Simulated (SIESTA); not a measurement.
Band structure of ScHO2 (P1, 4 atoms in the cell).

```
ScHO2
1.0
    1.61659     0.93334     4.53092
   -1.61659     0.93334     4.53092
    0.00000    -1.86668     4.53092
Sc H O
1 1 2
Direct
  0.06769   0.01916   0.95036
  0.48042   0.50297   0.49656
  0.57001   0.56759   0.61160
  0.38188   0.41028   0.44147
```

Level of theory: SIESTA with LDA PW92, numerical atomic orbitals DZP, PseudoDojo LDA standard norm-conserving potentials (rewritten from UPF to PSML).

Settings: XC.functional = LDA; XC.authors = PW92; potentials = PseudoDojo LDA standard; PAO.BasisSize = DZP; PAO.EnergyShift = 0.01 Ry; MeshCutoff = 350 Ry; kgrid.MonkhorstPack = 8 8 8; OccupationFunction = FD; ElectronicTemperature = 10 K; MaxSCFIterations = 150; SCF.Mixer.Method = Pulay; SCF.Mixer.Weight = 0.25; SCF.Mixer.History = 6; SCF.DM.Tolerance = 1.0E-05.

The starting cell comes from a database of computed structures (which also holds hypothetical and non-ambient phases and stackings), without a prior relaxation at this level. Its atoms were displaced at random from the sites of space group no. 166. Values carry the incompleteness of an atom-centred basis.

Predict the gap along the standard path and the places of the band edges.

The gap along the path is 3.13 eV, from Z to F; the smallest direct gap on it is 3.99 eV. Another conduction valley lies within 0.1 eV, so the order of the valleys is not sure.

Levels in eV from the top of the valence band on the path, bands 9 to 13:
```tsv
point	9	10	11	12	13
Γ	-3.19	-0.91	-0.65	-0.11	3.89
L	-3.46	-1.80	-1.47	-0.45	4.13
B1	-3.34	-2.08	-1.42	-1.08	4.16
B	-3.39	-2.06	-1.31	-1.13	4.06
Z	-3.31	-2.53	-0.41	0.00	4.08
X	-3.48	-2.06	-1.47	-0.96	4.21
Q	-3.35	-2.07	-1.33	-1.14	4.14
F	-2.73	-2.25	-1.14	-1.10	3.13
P1	-2.81	-2.19	-1.18	-1.00	3.20
P	-3.39	-2.16	-1.30	-0.52	4.00
```

Higher empty bands are left out: an atom-centred basis made for the valence describes them poorly.
